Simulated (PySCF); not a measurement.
Gas-phase reaction: 3 GaCl₂NH₂ ⇌ 2 GaH₃ + 3 N + 3 Cl + GaCl₃

Energies from PySCF, thermal terms from the rigid-rotor harmonic-oscillator model, ideal gas at 1 bar. † marks an energy on the PBE0/def2-TZVP geometry and frequencies; other levels use their own. CCSD(T) freezes the core. Open shells (unrestricted): N (multiplicity 4), Cl (multiplicity 2, electronic degeneracy 6); the rest are closed-shell singlets. Spin-orbit splitting is ignored; it lowers the true energy and changes the entropy of Cl. Ga: all electrons, no relativistic terms. GaCl₂NH₂, GaH₃: computed as isolated molecules; such fragments, hydroxides, amides, oligomers or adducts are transient or little studied in the gas. CCSD(T) isn't extrapolated to the basis-set limit; its ΔH°(298 K) is 2370.8 kJ in def2-SVP and 2528.8 kJ in def2-TZVPP. The harmonic model lacks anharmonicity and excited electronic states, which grow with temperature; levels with a mode under 35 cm⁻¹ are left out. Soft modes under 120 cm⁻¹ make the harmonic entropy rough for GaCl₂NH₂. Warning, point group unlike the PBE0 one: GaCl₂NH₂ (PBE/def2-SVP).

```tsv
level	ΔE electronic, kJ	ΔH°(298 K), kJ	ΔS°(298 K), J/K	ΔG°(1200 K), kJ
CCSD(T)/def2-SVP†	2465	2371	682	1547
PBE/def2-SVP	2843	2753	690	1919
PBE/def2-TZVP†	2839	2745	682	1921
PBE0/def2-QZVP†	2755	2661	682	1837
PBE0/def2-SVP†	2732	2638	682	1814
PBE0/def2-TZVP	2740	2646	682	1822
LDA/def2-TZVP†	3253	3159	682	2335
```
ΔH° is lowest at CCSD(T)/def2-SVP† and highest at LDA/def2-TZVP†. No reference value is set beside these.
